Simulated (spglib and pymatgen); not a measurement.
Space group Cm (No. 8); a = 10.1139 Å, b = 4.3227 Å, c = 6.9987 Å, α = γ = 90.00°, β = 132.52°

```json
[
 {"atom": "Tm", "site": "2a", "symmetry": "m", "x": "0.4571", "y": "0.0000", "z": "0.7054"},
 {"atom": "Tm", "site": "2a", "symmetry": "m", "x": "0.0478", "y": "0.5000", "z": "0.2982"},
 {"atom": "Ga", "site": "2a", "symmetry": "m", "x": "0.1488", "y": "0.0000", "z": "0.6876"},
 {"atom": "Ga", "site": "2a", "symmetry": "m", "x": "0.1758", "y": "0.0000", "z": "0.1204"},
 {"atom": "Ga", "site": "2a", "symmetry": "m", "x": "0.3373", "y": "0.5000", "z": "0.9058"},
 {"atom": "Ni", "site": "2a", "symmetry": "m", "x": "0.3330", "y": "0.5000", "z": "0.2826"}
]
```

Q: Do the factor-group analysis of the Γ-point phonons.

A: Point group m, 6 atoms in the primitive cell, 18 modes. Γ = 12A' + 6A''. Acoustic: 2A' + A''. IR active: 10A' + 5A''. Raman active: 10A' + 5A''. Silent: none. (Labels as in phonopy's character tables, standard setting.)

Q: Which tensor components does the point group allow?

A: Point group: m
Centre of inversion: no
Chiral (Sohncke) group: no
Spontaneous polarisation: allowed, components x, z
Dielectric tensor: 4 independent; non-zero ε11, ε22, ε33, ε13
Piezoelectric tensor: 10 independent; non-zero d11, d12, d13, d15, d24, d26, d31, d32, d33, d35
Elastic tensor: 13 independent; non-zero C11, C12, C13, C15, C22, C23, C25, C33, C35, C44, C46, C55, C66

(Cartesian frame: b along y, a along x; Voigt indices.)

The structure is the DFT-relaxed one (GGA, GGA+U or r2SCAN) of Materials Project entry mp-1216720. Analysis: spglib and pymatgen, 0.01 Å.
